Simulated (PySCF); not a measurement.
Gas-phase reaction: 2 KH + O2 = 2 KOH

Method: PySCF energies plus ideal-gas RRHO corrections (1 bar). Table values come from the NASA 1993 polynomials. After a fit of one offset per element over all species, the range-separated, M06-2X, PBE0/def2-QZVP and CCSD(T)/def2-TZVPP enthalpies, where run, lie to one side of the table for KOH (+19 kJ/mol): a fault of the table's entry, another state or a shared error of the levels is possible; this was not checked at source. † marks an energy on the PBE0/def2-TZVP geometry and frequencies; other levels use their own. 6-31G* has spherical d functions here. Open shells (unrestricted): O2 (multiplicity 3); the rest are closed-shell singlets. B3LYP is the form with VWN-RPA correlation. The harmonic model lacks anharmonicity and excited electronic states, which grow with temperature; levels with a mode under 35 cm⁻¹ are left out. The table's entry may be an old estimate for KH, KOH (not checked at source).

log10 K (1 bar standard state):

| T (K) | table | B3LYP/6-31G* | B3LYP/def2-TZVP† | HF/6-31G* |
|---|---|---|---|---|
| 600 | 55.3 | 35.6 | 47.9 | 32.6 |
| 800 | 39.8 | 25.2 | 34.3 | 22.8 |
| 1000 | 30.6 | 18.9 | 26.1 | 16.9 |
| 1600 | 16.7 | 9.5 | 13.9 | 8.1 |
| 1800 | 14.1 | 7.7 | 11.6 | 6.4 |
Ten kJ in ΔG° is worth 0.87 decades in K at 600 K and 0.29 at 1800 K.
